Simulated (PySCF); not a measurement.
Gas-phase reaction: 2 C3H6 (propylene) → 2 C3H5 (allyl) + H2

Method: PySCF energies (xtb for GFN2) plus ideal-gas RRHO corrections (1 bar). The comparison is the NASA 1993 polynomial table, which mixes measured and estimated data. S°(298 K) at PBE0/def2-TZVP differs from the NASA 1993 table for C3H5 (allyl) (-17 J/mol/K); whether the harmonic model or the table's entry is off was not settled. † marks an energy on the PBE0/def2-TZVP geometry and frequencies; other levels use their own. CCSD(T) freezes the core. 6-31G* has spherical d functions here. Open shells (unrestricted): C3H5 (allyl) (multiplicity 2); the rest are closed-shell singlets. GFN2 has no spin-polarisation term. CCSD(T) isn't extrapolated to the basis-set limit; its ΔH°(298 K) is 299.9 kJ in def2-SVP and 297.0 kJ in def2-TZVPP. The harmonic model lacks anharmonicity and excited electronic states, which grow with temperature; levels with a mode under 35 cm⁻¹ are left out. Internal rotation in C3H6 (propylene) is treated as a harmonic vibration of one conformer, which makes the entropy rough. The table's entry may be an old estimate for C3H5 (allyl) (not checked at source). Warning, spin contamination: C3H5 (allyl) (CCSD(T)/def2-SVP†, HF/6-31G*).

log10 K (1 bar standard state):

```tsv
T (K)	table	CCSD(T)/def2-SVP†	GFN2-xTB	HF/6-31G*	M06-2X/def2-TZVP†
500	-23.4	-25.1	-34.0	-10.5	-25.3
600	-18.1	-19.7	-27.2	-7.5	-19.9
1600	-1.3	-2.9	-5.7	2.0	-2.9
2000	0.7	-0.9	-3.1	3.2	-0.9
2500	2.3	0.7	-1.1	4.1	0.7
```
Ten kJ in ΔG° is worth 1.04 decades in K at 500 K and 0.21 at 2500 K.
